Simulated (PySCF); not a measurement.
Gas-phase reaction: Te(CH3)2 ⇌ H2Te + C2H4

Energies from PySCF, thermal terms from the rigid-rotor harmonic-oscillator model, ideal gas at 1 bar. † marks an energy on the PBE0/def2-TZVP geometry and frequencies; other levels use their own. MP2 and CCSD(T) freeze the core. All species are closed-shell singlets. Te: scalar-relativistic def2 core potential, no spin-orbit coupling. MP2 isn't extrapolated to the basis-set limit. CCSD(T) isn't extrapolated to the basis-set limit.

```
level              ΔH°(298 K), kJ
-----------------  --------------
BLYP/def2-TZVP†               [?]
CCSD(T)/def2-SVP†              66
HF/def2-TZVP†                 [?]
MP2/def2-TZVPP†               113
PBE/def2-SVP                   91
PBE0/def2-QZVP†               104
PBE0/def2-SVP†                [?]
PBE0/def2-TZVP                103
r2SCAN/def2-TZVP†             [?]
LDA/def2-TZVP†                121
```

Q: Fill in the missing entries.

A: 
- BLYP/def2-TZVP†, ΔH°(298 K), kJ: 67
- HF/def2-TZVP†, ΔH°(298 K), kJ: 60
- PBE0/def2-SVP†, ΔH°(298 K), kJ: 96
- r2SCAN/def2-TZVP†, ΔH°(298 K), kJ: 102
